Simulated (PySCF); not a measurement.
Gas-phase reaction: Li₂Br₂ + 2 HBr → 2 LiH + 2 Br₂

Computed with PySCF (xtb for GFN2) and rigid-rotor harmonic-oscillator thermochemistry at 1 bar. † marks an energy on the PBE0/def2-TZVP geometry and frequencies; other levels use their own. CCSD(T) freezes the core. 6-31G* has spherical d functions here. All species are closed-shell singlets. B3LYP is the form with VWN-RPA correlation. For Li the outer core is correlated in a valence basis, which is rough. Br: all electrons, no relativistic terms. CCSD(T) isn't extrapolated to the basis-set limit; its ΔH°(298 K) is 946.1 kJ in def2-SVP and 911.5 kJ in def2-TZVPP. The harmonic model lacks anharmonicity and excited electronic states, which grow with temperature; levels with a mode under 35 cm⁻¹ are left out.

| level | ΔE electronic, kJ | ΔH°(298 K), kJ | ΔS°(298 K), J/K | ΔG°(1400 K), kJ |
|---|---|---|---|---|
| B3LYP/6-31G* | 888 | 869 | 119 | 704 |
| BLYP/def2-TZVP† | 854 | 834 | 119 | 669 |
| CCSD(T)/def2-TZVPP† | 931 | 912 | 119 | 747 |
| GFN2-xTB | 424 | 409 | 109 | 259 |
| HF/def2-TZVP† | 953 | 934 | 119 | 769 |
| PBE/def2-SVP | 895 | 876 | 120 | 709 |
| PBE/def2-TZVP† | 873 | 854 | 119 | 689 |
| PBE0/def2-QZVP† | 911 | 891 | 119 | 726 |
ΔH° is lowest at GFN2-xTB and highest at HF/def2-TZVP†. No reference value is set beside these.
